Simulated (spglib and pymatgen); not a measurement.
ZnSnN2: orthorhombic, a = 5.8543 Å, b = 6.7374 Å, c = 5.4806 Å, α = 90.00°, β = 90.00°, γ = 90.00°.

Question: Give the spacings of the planes (120) and (230) and the angle between them.

Answer: d(120) = 2.920 Å, d(230) = 1.782 Å, angle between normals 7.6°; both lie in the zone [0 0 -1].

Question: Give the spacings of the planes (301) and (133) and the angle between them.

Answer: d(301) = 1.838 Å, d(133) = 1.377 Å, angle between normals 61.7°; both lie in the zone [-3 -8 9].

Question: Compute d for (1 -2 2) and (102) and their interplanar angle.

Answer: d(1 -2 2) = 1.998 Å, d(102) = 2.482 Å, angle between normals 36.4°; both lie in the zone [-2 0 1].

The structure is the DFT-relaxed one (GGA, GGA+U or r2SCAN) of Materials Project entry mp-1029469. Worked out with spglib and pymatgen to 0.01 Å.
